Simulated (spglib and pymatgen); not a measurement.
Space group Imma (No. 74); a = 7.2335 Å, b = 10.3508 Å, c = 7.5187 Å, α = 90.00°, β = 90.00°, γ = 90.00°

```json
[
 {"atom": "Na", "site": "4a", "symmetry": "2/m..", "x": "0.0000", "y": "0.0000", "z": "0.0000"},
 {"atom": "Na", "site": "4c", "symmetry": ".2/m.", "x": "0.2500", "y": "0.2500", "z": "0.2500"},
 {"atom": "Mg", "site": "4d", "symmetry": ".2/m.", "x": "0.2500", "y": "0.2500", "z": "0.7500"},
 {"atom": "Ga", "site": "4b", "symmetry": "2/m..", "x": "0.0000", "y": "0.0000", "z": "0.5000"},
 {"atom": "F", "site": "8h", "symmetry": "m..", "x": "0.0000", "y": "0.0905", "z": "0.2729"},
 {"atom": "F", "site": "16j", "symmetry": "1", "x": "0.1948", "y": "0.1149", "z": "0.5673"},
 {"atom": "F", "site": "4e", "symmetry": "mm2", "x": "0.0000", "y": "0.7500", "z": "0.1491"}
]
```

Task: Treat the ions as point charges Na +1, Mg +2, Ga +3, F -1: what are the Madelung potentials and the lattice sum per formula unit?

Result: Ewald energy -122.66 eV per Na2MgGaF7 (-11834 kJ/mol). Potentials: Na (4a) -11.44 V, Na (4c) -10.85 V, Mg (4d) -22.45 V, Ga (4b) -30.09 V, F (8h) 12.03 V, F (16j) 13.18 V, F (4e) 11.08 V (zero of potential: the cell average). This is the point-charge term alone, without repulsion, polarisation or covalency.

Coordinates from mp-1210433 of the Materials Project (computed, not measured). By spglib and pymatgen, symprec 0.01 Å.
